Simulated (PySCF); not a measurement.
Gas-phase reaction: 2 GeI2 + 2 GeH4 → GeI4 + Ge3H8

Energies from PySCF, thermal terms from the rigid-rotor harmonic-oscillator model, ideal gas at 1 bar. † marks an energy on the PBE0/def2-TZVP geometry and frequencies; other levels use their own. MP2 freezes the core. All species are closed-shell singlets. I: scalar-relativistic def2 core potential, no spin-orbit coupling. Ge: all electrons, no relativistic terms. MP2 isn't extrapolated to the basis-set limit.

```
level               ΔH°(298 K), kJ
------------------  --------------
HF/def2-TZVP†                  ___
MP2/def2-TZVPP†               -201
PBE/def2-SVP                   ___
PBE/def2-TZVP†                 -96
PBE0/def2-QZVP†               -131
PBE0/def2-TZVP                 ___
ωB97X-V/def2-TZVP†            -169
```

Fill in the missing entries.


- HF/def2-TZVP†, ΔH°(298 K), kJ: -96
- PBE/def2-SVP, ΔH°(298 K), kJ: -94
- PBE0/def2-TZVP, ΔH°(298 K), kJ: -134
